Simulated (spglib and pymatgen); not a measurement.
Space group P-62m (No. 189); a = 7.561 Å, b = 7.561 Å, c = 4.067 Å, α = 90.00°, β = 90.00°, γ = 120.00°

```tsv
atom	site	symmetry	x	y	z
Dy	3f	m2m	0.0000	0.5884	0.0000
Mg	3g	m2m	0.7534	0.7534	0.5000
Au	2d	-6..	0.3333	0.6667	0.5000
Au	1a	-62m	0.0000	0.0000	0.0000
```

### Question
List the strongest reflections for Ag Kα radiation (λ = 0.560885 Å).

### Answer
Simulated powder pattern, Ag Kα, λ = 0.560885 Å (kinematic, ideal powder, no thermal factors, no anomalous dispersion; the 30 strongest lines at most, above 1 %, up to 2θ = 30°):

```csv
2θ (°),d (Å),I/Imax (%),hkl
4.91,6.548,5.8,(1 0 -1 0)
7.91,4.067,4.1,(0001)
8.51,3.781,49,(1 1 -2 0)
9.31,3.455,26,(1 0 -1 1)
9.83,3.274,14,(2 0 -2 0)
11.63,2.769,64,(1 1 -2 1)
12.63,2.550,100,(2 0 -2 1)
13.01,2.475,14,(2 1 -3 0)
14.76,2.183,41,(3 0 -3 0)
15.24,2.114,39,(2 1 -3 1)
15.85,2.033,23,(0002)
17.06,1.890,17,(2 2 -4 0)
17.77,1.816,14,(3 1 -4 0)
18.02,1.791,15,(1 1 -2 2)
18.69,1.727,5.2,(2 0 -2 2)
19.47,1.658,20,(3 1 -4 1)
20.56,1.571,8.0,(2 1 -3 2)
21.73,1.488,29,(3 0 -3 2)
22.64,1.429,12,(4 1 -5 0)
22.96,1.409,33,(3 2 -5 1)
23.37,1.384,14,(2 2 -4 2)
23.90,1.355,11,(3 1 -4 2)
24.01,1.348,6.9,(4 1 -5 1)
25.39,1.276,7.4,(1 1 -2 3)
25.88,1.253,14,(2 0 -2 3)
26.00,1.247,17,(5 0 -5 1)
27.29,1.189,7.4,(2 1 -3 3)
27.41,1.184,6.5,(4 2 -6 1)
27.76,1.169,13,(4 1 -5 2)
29.92,1.086,5.3,(3 1 -4 3)
```

Structure: Materials Project mp-1205756, relaxed with DFT. (spglib and pymatgen; tolerance 0.01 Å.)
